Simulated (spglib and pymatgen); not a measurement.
SrCuSi: hexagonal, a = 4.0888 Å, b = 4.0888 Å, c = 9.3650 Å, α = 90.00°, β = 90.00°, γ = 120.00°.

Task: Give the spacings of the planes (3 -1 1) and (1 3 -2) and the angle between them.

Result: d(3 -1 1) = 1.325 Å, d(1 3 -2) = 0.961 Å, angle between normals 67.8°; both lie in the zone [-1 7 10].

Task: Give the spacings of the planes (2 -1 -1) and (1 -2 1) and the angle between them.

Result: d(2 -1 -1) = 1.997 Å, d(1 -2 1) = 1.997 Å, angle between normals 64.4°; both lie in the zone [-1 -1 -1].

Task: Give the spacings of the planes (2 -2 3) and (203) and the angle between them.

Result: d(2 -2 3) = 1.540 Å, d(203) = 1.540 Å, angle between normals 51.6°; both lie in the zone [-3 0 2].

The structure is the DFT-relaxed one (GGA, GGA+U or r2SCAN) of Materials Project entry mp-1206169. (spglib and pymatgen; tolerance 0.01 Å.)
